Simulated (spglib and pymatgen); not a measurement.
**La(AlGe)2: a form to analyse**

```
CELL_PARAMETERS angstrom
      4.27824     0.00000     0.00000
     -2.13912     3.70506     0.00000
      0.00000     0.00000     7.07800
ATOMIC_POSITIONS crystal
  La 0.00000 0.00000 0.00000
  Al 0.66667 0.33333 0.36427
  Al 0.33333 0.66667 0.63573
  Ge 0.66667 0.33333 0.72692
  Ge 0.33333 0.66667 0.27308
```

Q: Give the reciprocal lattice vectors (with 2π) and the volume of the Brillouin zone.

A: rows in 1/Å:
```
1.4686  0.8479  0.0000
0.0000  1.6958  0.0000
0.0000  0.0000  0.8877
```

Zone volume 2.211 Å⁻³.

Q: Reduce the Γ-centred 9×9×5 Monkhorst–Pack mesh by symmetry and time reversal: how many points are left?

A: 50 of 405.

Structure: Materials Project mp-10580, relaxed with DFT. (spglib and pymatgen; tolerance 0.01 Å.)
